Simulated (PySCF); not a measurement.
Gas-phase reaction: 4 CH2Cl + C3H4 (allene) = CCl4 + 2 C3H6 (cyclic)

Method: PySCF energies plus ideal-gas RRHO corrections (1 bar). † marks an energy on the PBE0/def2-TZVP geometry and frequencies; other levels use their own. 6-31G* has spherical d functions here. Open shells (unrestricted): CH2Cl (multiplicity 2); the rest are closed-shell singlets. B3LYP is the form with VWN-RPA correlation. CH2Cl: computed as isolated molecules; such fragments, hydroxides, amides, oligomers or adducts are transient or little studied in the gas. The harmonic model lacks anharmonicity and excited electronic states, which grow with temperature; levels with a mode under 35 cm⁻¹ are left out. Warning, point group unlike the PBE0 one: CH2Cl (B3LYP/6-31G*, HF/6-31G*).

ΔH° and ΔS° at 298 K: B3LYP/6-31G* -568 kJ, -481 J/K; HF/6-31G* -360 kJ, -454 J/K; HF/def2-TZVP† -343 kJ, -445 J/K; M06-2X/def2-TZVP† -655 kJ, -445 J/K.

Problem. With the heat capacities included, give log10 K (1 bar) at 500, 600, 1600, 2000, 2500 K from B3LYP/6-31G*, HF/6-31G*, HF/def2-TZVP†, M06-2X/def2-TZVP†.

Solution. 
```json
[
 {"T (K)": "500", "B3LYP/6-31G*": "34.0", "HF/6-31G*": "13.7", "HF/def2-TZVP†": "12.4", "M06-2X/def2-TZVP†": "45.0"},
 {"T (K)": "600", "B3LYP/6-31G*": "24.0", "HF/6-31G*": "7.3", "HF/def2-TZVP†": "6.3", "M06-2X/def2-TZVP†": "33.5"},
 {"T (K)": "1600", "B3LYP/6-31G*": "-7.1", "HF/6-31G*": "-12.5", "HF/def2-TZVP†": "-12.5", "M06-2X/def2-TZVP†": "-2.3"},
 {"T (K)": "2000", "B3LYP/6-31G*": "-10.7", "HF/6-31G*": "-14.8", "HF/def2-TZVP†": "-14.7", "M06-2X/def2-TZVP†": "-6.5"},
 {"T (K)": "2500", "B3LYP/6-31G*": "-13.5", "HF/6-31G*": "-16.5", "HF/def2-TZVP†": "-16.3", "M06-2X/def2-TZVP†": "-9.8"}
]
```
